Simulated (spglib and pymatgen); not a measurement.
Space group R-3m, hexagonal axes (No. 166); a = 4.0593 Å, b = 4.0593 Å, c = 19.3617 Å, α = 90.00°, β = 90.00°, γ = 120.00°

```json
[
 {"atom": "Li", "site": "3b", "symmetry": "-3m", "x": "0.0000", "y": "0.0000", "z": "0.5000"},
 {"atom": "Y", "site": "3a", "symmetry": "-3m", "x": "0.0000", "y": "0.0000", "z": "0.0000"},
 {"atom": "Se", "site": "6c", "symmetry": "3m", "x": "0.0000", "y": "0.0000", "z": "0.2489"}
]
```

Task: Which reflections appear in the electron diffraction pattern down [001]?

Result: one of each Friedel pair, out to 0.99 1/Å (kinematic intensities, thin crystal, no double diffraction; above 0.5 % of the strongest):

```json
[
 {"hkl": "2 -1 0", "g (1/Å)": "0.493", "d (Å)": "2.030", "I (%)": "100"},
 {"hkl": "110", "g (1/Å)": "0.493", "d (Å)": "2.030", "I (%)": "100"},
 {"hkl": "1 -2 0", "g (1/Å)": "0.493", "d (Å)": "2.030", "I (%)": "100"},
 {"hkl": "300", "g (1/Å)": "0.853", "d (Å)": "1.172", "I (%)": "29"},
 {"hkl": "3 -3 0", "g (1/Å)": "0.853", "d (Å)": "1.172", "I (%)": "29"},
 {"hkl": "030", "g (1/Å)": "0.853", "d (Å)": "1.172", "I (%)": "29"},
 {"hkl": "4 -2 0", "g (1/Å)": "0.985", "d (Å)": "1.015", "I (%)": "20"},
 {"hkl": "220", "g (1/Å)": "0.985", "d (Å)": "1.015", "I (%)": "20"},
 {"hkl": "2 -4 0", "g (1/Å)": "0.985", "d (Å)": "1.015", "I (%)": "20"}
]
```

The structure is the DFT-relaxed one (GGA, GGA+U or r2SCAN) of Materials Project entry mp-15794. By spglib and pymatgen, symprec 0.01 Å.
